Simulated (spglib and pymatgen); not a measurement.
Space group Pmmm (No. 47); a = 4.245 Å, b = 6.026 Å, c = 8.523 Å, α = 90.00°, β = 90.00°, γ = 90.00°

| atom | site | symmetry | x | y | z |
|---|---|---|---|---|---|
| Ca | 2s | mm2 | 0.5000 | 0.0000 | 0.2519 |
| Ca | 1g | mmm | 0.0000 | 0.5000 | 0.5000 |
| Pb | 1e | mmm | 0.0000 | 0.5000 | 0.0000 |
| Se | 1c | mmm | 0.0000 | 0.0000 | 0.5000 |
| Se | 2t | mm2 | 0.5000 | 0.5000 | 0.2597 |
| Se | 1a | mmm | 0.0000 | 0.0000 | 0.0000 |

In the conventional cell, repeated periodically, the Ca atom at (0.5000, 0.0000, 0.2519) of the first cell is removed; no atom relaxes.

Q: Give the symmetry of the changed crystal and its independent sites.

A: Orthorhombic, point group mm2 (order 4, from 8), Pearson symbol oP7. Geometry alone; nothing is said of energy. Sites in one of the equivalent settings:

Space group Pmm2 (No. 25); a = 4.2446 Å, b = 6.0258 Å, c = 8.5227 Å, α = 90.00°, β = 90.00°, γ = 90.00°

```json
[
 {"atom": "Ca", "site": "1c", "symmetry": "mm2", "x": "0.5000", "y": "0.0000", "z": "0.7481"},
 {"atom": "Ca", "site": "1b", "symmetry": "mm2", "x": "0.0000", "y": "0.5000", "z": "0.5000"},
 {"atom": "Pb", "site": "1b", "symmetry": "mm2", "x": "0.0000", "y": "0.5000", "z": "0.0000"},
 {"atom": "Se", "site": "1a", "symmetry": "mm2", "x": "0.0000", "y": "0.0000", "z": "0.5000"},
 {"atom": "Se", "site": "1d", "symmetry": "mm2", "x": "0.5000", "y": "0.5000", "z": "0.7403"},
 {"atom": "Se", "site": "1d", "symmetry": "mm2", "x": "0.5000", "y": "0.5000", "z": "0.2597"},
 {"atom": "Se", "site": "1a", "symmetry": "mm2", "x": "0.0000", "y": "0.0000", "z": "0.0000"}
]
```

The structure is the DFT-relaxed one (GGA, GGA+U or r2SCAN) of Materials Project entry mp-1227810. (spglib and pymatgen; tolerance 0.01 Å.)
